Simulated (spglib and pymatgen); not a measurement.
# VCd2BiO6: one structure

Space group Cmc2₁ (No. 36); a = 8.898 Å, b = 11.535 Å, c = 5.739 Å, α = β = γ = 90.00°

```tsv
atom	site	symmetry	x	y	z
V	4a	m..	0.0000	0.1644	0.0189
Cd	8b	1	0.2938	0.3862	0.0173
Bi	4a	m..	0.0000	0.5949	0.0231
O	8b	1	0.3414	0.2797	0.3757
O	8b	1	0.1545	0.4979	0.2717
O	4a	m..	0.0000	0.2064	0.3158
O	4a	m..	0.0000	0.0152	0.0228
```

Question: Treat the ions as point charges V +5, Cd +2, Bi +3, O -2: what are the Madelung potentials and the lattice sum per formula unit?

Answer: Ewald energy -362.37 eV per VCd2BiO6 (-34963 kJ/mol). Potentials: V (4a) -51.65 V, Cd (8b) -22.54 V, Bi (4a) -30.06 V, O (8b at 0.341, 0.280, 0.376) 26.01 V, O (8b at 0.154, 0.498, 0.272) 19.38 V, O (4a at 0.000, 0.206, 0.316) 26.61 V, O (4a at 0.000, 0.015, 0.023) 25.70 V (zero of potential: the cell average). This is the point-charge term alone, without repulsion, polarisation or covalency.

Coordinates from mp-1207861 of the Materials Project (computed, not measured). Worked out with spglib and pymatgen to 0.01 Å.
